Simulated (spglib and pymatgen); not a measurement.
ZnGeP2 structure problem

```
ZnGeP2
1.0
    3.84695     0.00000     0.00000
    0.00000     3.84695     0.00000
    0.00000     0.00000     5.51597
Zn Ge P
1 1 2
Cartesian
  0.00000   0.00000   0.00000
  1.92348   1.92348   2.75799
  0.00000   1.92348   1.35809
  1.92348   0.00000   4.15788
```

Q: Give the reciprocal lattice vectors (with 2π) and the volume of the Brillouin zone.

A: rows in 1/Å:
```
1.6333  0.0000  0.0000
0.0000  1.6333  0.0000
0.0000  0.0000  1.1391
```

Zone volume 3.039 Å⁻³.

Q: Reduce the Γ-centred 10×10×6 Monkhorst–Pack mesh by symmetry and time reversal: how many points are left?

A: 84 of 600.

Structure: Materials Project mp-1215424, relaxed with DFT. (spglib and pymatgen; tolerance 0.01 Å.)
